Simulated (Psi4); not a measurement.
trifluoroiodomethane (CF3I), singlet, geometry from GFN2-xTB (all electrons, no relativity); B3LYP/STO-3G run with Psi4.

The Psi4 input:
```
memory 2 GB

molecule mol {
0 1
  F    -1.665358    1.188752   -0.236408
  C    -1.182197   -0.023551   -0.030908
  F    -1.667417   -0.476626    1.111300
  F    -1.605462   -0.810502   -1.004000
  I     0.972402    0.019372    0.025423
}

set basis sto-3g
set reference rks
set scf_type pk
set puream true
set d_convergence 1e-8
set dft_radial_points 99
set dft_spherical_points 590

energy('b3lyp')
print_variables()
```

The log (banner, timings and long lists left out):

```
   => Loading Basis Set <=

    Name: STO-3G
    Role: ORBITAL
    Keyword: BASIS

         ---------------------------------------------------------
                                   SCF
               by Justin Turney, Rob Parrish, Andy Simmonett
                          and Daniel G. A. Smith
                              RKS Reference
         ---------------------------------------------------------

  ==> Geometry <==

    Molecular point group: c1
    Full point group: C1

    Geometry (in Angstrom), charge = 0, multiplicity = 1:

       Center              X                  Y                   Z               Mass
    ------------   -----------------  -----------------  -----------------  -----------------
         F           -1.743955273545     1.187185920270    -0.238462881104    18.998403162730
         C           -1.260794273545    -0.025117079730    -0.032962881104    12.000000000000
         F           -1.746014273545    -0.478192079730     1.109245118896    18.998403162730
         F           -1.684059273545    -0.812068079730    -1.006054881104    18.998403162730
         I            0.893804726455     0.017805920270     0.023368118896   126.904471900000

  Running in c1 symmetry.

  Rotational constants: A =      0.19332  B =      0.05049  C =      0.05049 [cm^-1]
  Rotational constants: A =   5795.70073  B =   1513.55027  C =   1513.55005 [MHz]
  Nuclear repulsion =  464.344934195626706

  Charge       = 0
  Multiplicity = 1
  Electrons    = 86
  Nalpha       = 43
  Nbeta        = 43

  ==> Algorithm <==

  SCF Algorithm Type is PK.
  DIIS enabled.
  MOM disabled.
  Fractional occupation disabled.
  Guess Type is SAD.
  Energy threshold   = 1.00e-06
  Density threshold  = 1.00e-08
  Integral threshold = 1.00e-12

  ==> Primary Basis <==

  Basis Set: STO-3G
    Blend: STO-3G
    Number of shells: 23
    Number of basis functions: 47
    Number of Cartesian functions: 49
    Spherical Harmonics?: true
    Max angular momentum: 2

  ==> DFT Potential <==

   => LibXC <=

    Version 7.1.2
    S. Lehtola, C. Steigemann, M. J. T. Oliveira, and M. A. L. Marques,  SoftwareX 7, 1–5 (2018) (10.1016/j.softx.2017.11.002)

   => Composite Functional: B3LYP <=

    B3LYP Hyb-GGA Exchange-Correlation Functional

    P. J. Stephens, F. J. Devlin, C. F. Chabalowski, and M. J. Frisch,  J. Phys. Chem. 98, 11623 (1994) (10.1021/j100096a001)

    Deriv               =              1
    GGA                 =           TRUE
    Meta                =          FALSE

    Exchange Hybrid     =           TRUE
    MP2 Hybrid          =          FALSE

   => Exchange Functionals <=

    0.0800   Slater exchange
    0.7200         Becke 88

   => Exact (HF) Exchange <=

    0.2000               HF

   => Correlation Functionals <=

    0.1900   Vosko, Wilk & Nusair (VWN5_RPA)
    0.8100   Lee, Yang & Parr

   => LibXC Density Thresholds  <==

    XC_HYB_GGA_XC_B3LYP:  1.00E-15

   => Molecular Quadrature <=

    Radial Scheme          =       TREUTLER
    Pruning Scheme         =           NONE
    Nuclear Scheme         =       TREUTLER

    Blocking Scheme        =         OCTREE
    BS radius alpha        =              1
    Pruning alpha          =              1
    Radial Points          =             99
    Spherical Points       =            590
    Total Points           =         267686
    Total Blocks           =           2014
    Max Points             =            256
    Max Functions          =             43
    Weights Tolerance      =       1.00E-15

  ==> Integral Setup <==

  Using in-core PK algorithm.
   Calculation information:
      Number of atoms:                   5
      Number of AO shells:              23
      Number of primitives:             69
      Number of atomic orbitals:        49
      Number of basis functions:        47

      Integral cutoff                 1.00e-12
      Number of threads:                 1

  Performing in-core PK
  Using 1273512 doubles for integral storage.
  We computed 27764 shell quartets total.
  Whereas there are 38226 unique shell quartets.

  ==> DiskJK: Disk-Based J/K Matrices <==

    J tasked:                  Yes
    K tasked:                  Yes
    wK tasked:                  No
    Schwarz Cutoff:          1E-12

  Minimum eigenvalue in the overlap matrix is 3.0683747009E-01.
  Reciprocal condition number of the overlap matrix is 1.6625662206E-01.
    Using symmetric orthogonalization.

  ==> Pre-Iterations <==

  SCF Guess: Superposition of Atomic Densities via on-the-fly atomic UHF (no occupation information).

   -------------------------
    Irrep   Nso     Nmo
   -------------------------
     A         47      47
   -------------------------
    Total      47      47
   -------------------------

  ==> Iterations <==

                        Total Energy        Delta E     RMS |[F,P]|

   @RKS iter SAD: -7183.91823328229657   -7.18392e+03   0.00000e+00
   @RKS iter   1: -7185.42234724255559   -1.50411e+00   1.08269e-02 ADIIS/DIIS
   @RKS iter   2: -7185.34589278827752    7.64545e-02   1.35093e-02 ADIIS/DIIS
   @RKS iter   3: -7185.61791053432717   -2.72018e-01   1.11693e-04 ADIIS/DIIS
   @RKS iter   4: -7185.61793124169617   -2.07074e-05   4.93945e-05 DIIS
   @RKS iter   5: -7185.61793942489658   -8.18320e-06   9.53093e-06 DIIS
   @RKS iter   6: -7185.61793963433229   -2.09436e-07   2.53275e-07 DIIS
   @RKS iter   7: -7185.61793963449782   -1.65528e-10   2.41241e-08 DIIS
   @RKS iter   8: -7185.61793963449236    5.45697e-12   7.41777e-10 DIIS
  Energy and wave function converged.

  ==> Post-Iterations <==

   Electrons on quadrature grid:
      Ntotal   =   85.9999998930 ; deviation = -1.070e-07

    Orbital Energies [Eh]
    ---------------------

    Doubly Occupied:

       1A   -1153.200133     2A   -172.446242     3A   -164.623378
       4A   -164.621805     5A   -164.621805     6A    -33.400704
       7A    -30.703995     8A    -30.698327     9A    -30.698327
      10A    -24.456269    11A    -24.455923    12A    -24.455922
      13A    -22.036452    14A    -22.035166    15A    -22.035166
      16A    -22.031376    17A    -22.031376    18A    -10.251231
      19A     -5.688317    20A     -4.460503    21A     -4.441173
      22A     -4.441173    23A     -1.575220    24A     -1.568605
      25A     -1.568605    26A     -1.554266    27A     -1.554266
      28A     -1.260770    29A     -1.157066    30A     -1.157066
      31A     -0.630354    32A     -0.534848    33A     -0.480288
      34A     -0.480288    35A     -0.396185    36A     -0.300820
      37A     -0.300820    38A     -0.273940    39A     -0.273940
      40A     -0.261309    41A     -0.221353    42A     -0.181534
      43A     -0.181534

    Virtual:

      44A      0.087404    45A      0.327218    46A      0.327218
      47A      0.369840

    Final Occupation by Irrep:
              A
    DOCC [    43 ]
    NA   [    43 ]
    NB   [    43 ]

  @RKS Final Energy: -7185.61793963449236

   => Energetics <=

    Nuclear Repulsion Energy =            464.3449341956267062
    One-Electron Energy =              -10832.3450617787602823
    Two-Electron Energy =                3353.9130959502690530
    DFT Exchange-Correlation Energy =    -171.5309080016286032
    Empirical Dispersion Energy =           0.0000000000000000
    VV10 Nonlocal Energy =                  0.0000000000000000
    Total Energy =                      -7185.6179396344923589

Computation Completed

Properties will be evaluated at   0.000000,   0.000000,   0.000000 [a0]

Properties computed using the SCF density matrix

 Multipole Moments:

 ------------------------------------------------------------------------------------
     Multipole            Electronic (a.u.)      Nuclear  (a.u.)        Total (a.u.)
 ------------------------------------------------------------------------------------

 L = 1.  Multiply by 2.5417464519 to convert [e a0] to [Debye]
 Dipole X            :         12.2338930          -12.7733666           -0.5394737
 Dipole Y            :          0.2437171           -0.2544646           -0.0107475
 Dipole Z            :          0.3198492           -0.3339539           -0.0141047
 Magnitude           :                                                    0.5397650

 ------------------------------------------------------------------------------------

  Variable Map:
  ----------------------------------------------------------------------------
  "CURRENT ENERGY"              =>   -7185.617939634492
  "CURRENT REFERENCE ENERGY"    =>   -7185.617939634492
  "DD SOLVATION ENERGY"         =>       0.000000000000
  "DFT FUNCTIONAL TOTAL ENERGY" =>   -7185.617939634492
  "DFT TOTAL ENERGY"            =>   -7185.617939634492
  "DFT VV10 ENERGY"             =>       0.000000000000
  "DFT XC ENERGY"               =>    -171.530908001629
  "GRID ELECTRONS ALPHA"        =>      42.999999946490
  "GRID ELECTRONS BETA"         =>      42.999999946490
  "GRID ELECTRONS TOTAL"        =>      85.999999892981
  "NUCLEAR REPULSION ENERGY"    =>     464.344934195627
  "ONE-ELECTRON ENERGY"         =>  -10832.345061778760
  "PCM POLARIZATION ENERGY"     =>       0.000000000000
  "PE ENERGY"                   =>       0.000000000000
  "SCF ITERATION ENERGY"        =>   -7185.617939634492
  "SCF ITERATIONS"              =>       8.000000000000
  "SCF TOTAL ENERGY"            =>   -7185.617939634492
  "TWO-ELECTRON ENERGY"         =>    3353.913095950269
  "XC GRID RADIAL POINTS"       =>      99.000000000000
  "XC GRID SPHERICAL POINTS"    =>     590.000000000000
  "XC GRID TOTAL POINTS"        =>  267686.000000000000

  Array Variable Map:
  ----------------------------------------------------------------------------
  "CURRENT DIPOLE"              =>      -0.539473681014 ... -0.014104700037 1 by 3
  "SCF DIPOLE"                  =>      -0.539473681014 ... -0.014104700037 1 by 3
  "SCF TOTAL ENERGIES"          =>   -7183.918233282297 ... -7185.617939634492 1 by 9
```
